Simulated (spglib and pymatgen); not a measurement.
The cell below is in an arbitrary setting: basis, origin, orientation and order of atoms are not standard.

```yaml
crystal:
  lattice:
    - [0.00000, 0.00000, 9.28696]
    - [3.89871, 3.89871, 0.00000]
    - [-3.89871, 0.00000, 0.00000]
  atoms:
    - { symbol: Bi, position: [0.34121, 0.53197, 0.15665] }
    - { symbol: Bi, position: [0.80419, 0.53197, 0.15665] }
    - { symbol: Br, position: [0.57270, 0.03197, 0.15665] }
    - { symbol: Er, position: [0.07270, 0.03197, 0.15665] }
    - { symbol: O, position: [0.92567, 0.53197, 0.65665] }
    - { symbol: O, position: [0.92567, 0.03197, 0.65665] }
    - { symbol: O, position: [0.21973, 0.03197, 0.65665] }
    - { symbol: O, position: [0.21973, 0.53197, 0.65665] }
```

**Question.** Determine the space group and list the independent atoms.

**Answer.** Tetragonal, point group 4/mmm, Pearson symbol tP8; the primitive cell holds 8 atoms. Sites, in one of the equivalent choices of origin:

Space group P4/mmm (No. 123); a = 3.8987 Å, b = 3.8987 Å, c = 9.2870 Å, α = 90.00°, β = 90.00°, γ = 90.00°

| atom | site | symmetry | x | y | z |
|---|---|---|---|---|---|
| Er | 1a | 4/mmm | 0.0000 | 0.0000 | 0.0000 |
| Bi | 2h | 4mm | 0.5000 | 0.5000 | 0.2685 |
| Br | 1b | 4/mmm | 0.0000 | 0.0000 | 0.5000 |
| O | 4i | 2mm. | 0.0000 | 0.5000 | 0.1470 |

Coordinates from mp-546621 of the Materials Project (computed, not measured). (spglib and pymatgen; tolerance 0.01 Å.)
